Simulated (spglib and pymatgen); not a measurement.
An unreduced description of a crystal follows.

```cif
data_Ag2Li6
_chemical_formula_sum 'Ag2 Li6'
_space_group_name_H-M_alt 'P 1'
_space_group_IT_number 1
_cell_length_a 5.75690
_cell_length_b 7.37506
_cell_length_c 5.75690
_cell_angle_alpha 67.027
_cell_angle_beta 60.000
_cell_angle_gamma 112.973
loop_
_space_group_symop_operation_xyz
  'x, y, z'
loop_
_atom_site_label
_atom_site_type_symbol
_atom_site_fract_x
_atom_site_fract_y
_atom_site_fract_z
_atom_site_occupancy
Ag1 Ag 0.74646 0.06531 0.47300 1
Ag2 Ag 0.57980 0.56531 0.30633 1
Li1 Li 0.08625 0.56531 0.81278 1
Li2 Li 0.75936 0.06531 0.96655 1
Li3 Li 0.08625 0.56531 0.29344 1
Li4 Li 0.24002 0.06531 0.96655 1
Li5 Li 0.24002 0.06531 0.48589 1
Li6 Li 0.56690 0.56531 0.81278 1
```

Q: Find the space group, the conventional cell and the occupied Wyckoff positions.

A: Hexagonal, point group 6/mmm, Pearson symbol hP8; the primitive cell holds 8 atoms. Sites, in one of the equivalent choices of origin:

Space group P6₃/mmc (No. 194); a = 5.757 Å, b = 5.757 Å, c = 4.610 Å, α = 90.00°, β = 90.00°, γ = 120.00°

```
atom  site  symmetry       x       y       z
----  ----  --------  ------  ------  ------
Li      6h       mm2  0.1731  0.3462  0.2500
Ag      2d      -6m2  0.6667  0.3333  0.2500
```

Structure: Materials Project mp-977126, relaxed with DFT. By spglib and pymatgen, symprec 0.01 Å.
